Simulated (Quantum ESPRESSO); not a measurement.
```
BiCs2RbCl6
1.0
    0.00000     5.85696     5.85696
    5.85696     0.00000     5.85696
    5.85696     5.85696     0.00000
Cs Rb Bi Cl
2 1 1 6
Direct
  0.75000   0.75000   0.75000
  0.25000   0.25000   0.25000
  0.50000   0.50000   0.50000
  0.00000   0.00000   0.00000
  0.76770   0.23230   0.23230
  0.23230   0.76770   0.76770
  0.23230   0.76770   0.23230
  0.76770   0.23230   0.76770
  0.23230   0.23230   0.76770
  0.76770   0.76770   0.23230
```
Geometry: a computed entry of the Materials Project; it was not checked against measured cells. It is Cs2RbBiCl6 in Fm-3m; whether this form has been observed was not checked. Stability against distortions was not tested.

A lattice sum over point charges, one formal value an element (Cs +1, Rb +1, Bi +3, Cl -1), with no Sternheimer factor, costs far less than a self-consistent run. Taken along the main axis of each site's self-consistent tensor, it gives:

```csv
site,"V along that axis, point charges (a.u.)"
"Cl (atoms 5, 6, 7, 8, 9, 10)",0.038
```

Question: How do the values of a PBE PAW density (pw.x of a modified build of Quantum ESPRESSO, JTH datasets) with the all-electron reconstruction of Petrilli and co-workers compare?

Answer: 
| site | Vzz, PAW (a.u.) | PAW over point charges |
|---|---|---|
| Cl | 0.879 | 23 |
  Cores are frozen. Against all-electron runs on small test molecules, this scheme's |Vzz| missed by −3 to −9 % on Cl.
